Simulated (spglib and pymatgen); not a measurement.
# Li3As in P-3c1

Space group P-3c1 (No. 165); a = 7.4990 Å, b = 7.4990 Å, c = 7.4651 Å, α = 90.00°, β = 90.00°, γ = 120.00°

```json
[
 {"atom": "Li", "site": "2b", "symmetry": "-3..", "x": "0.0000", "y": "0.0000", "z": "0.0000"},
 {"atom": "Li", "site": "4d", "symmetry": "3..", "x": "0.3333", "y": "0.6667", "z": "0.2127"},
 {"atom": "Li", "site": "12g", "symmetry": "1", "x": "0.3542", "y": "0.3303", "z": "0.0882"},
 {"atom": "As", "site": "6f", "symmetry": ".2.", "x": "0.3246", "y": "0.3246", "z": "0.7500"}
]
```

All As atoms are moved by 0.15 Å along [100], the rest is kept.

Q: Give the symmetry of the changed crystal and its independent sites.

A: Monoclinic, point group 2 (order 2, from 12), Pearson symbol mS48. Geometry alone; nothing is said of energy. Sites in one of the equivalent settings:

Space group C2 (No. 5); a = 12.9887 Å, b = 7.4990 Å, c = 7.4651 Å, α = 90.00°, β = 90.00°, γ = 90.00°

| atom | site | symmetry | x | y | z |
|---|---|---|---|---|---|
| Li | 4c | 1 | 0.0000 | 0.0000 | 0.2500 |
| Li | 4c | 1 | 0.1667 | 0.5000 | 0.0373 |
| Li | 4c | 1 | 0.3333 | 0.0000 | 0.4627 |
| Li | 4c | 1 | 0.0120 | 0.3423 | 0.8382 |
| Li | 4c | 1 | 0.0120 | 0.6577 | 0.3382 |
| Li | 4c | 1 | 0.3349 | 0.3109 | 0.1618 |
| Li | 4c | 1 | 0.1651 | 0.1891 | 0.3382 |
| Li | 4c | 1 | 0.1771 | 0.8468 | 0.1618 |
| Li | 4c | 1 | 0.1771 | 0.1532 | 0.6618 |
| As | 2a | 2 | 0.0000 | 0.6554 | 0.0000 |
| As | 2b | 2 | 0.5000 | 0.8046 | 0.5000 |
| As | 4c | 1 | 0.1623 | 0.1423 | 0.0000 |
| As | 4c | 1 | 0.3377 | 0.3177 | 0.5000 |

Coordinates from mp-1191653 of the Materials Project (computed, not measured). Analysis: spglib and pymatgen, 0.01 Å.
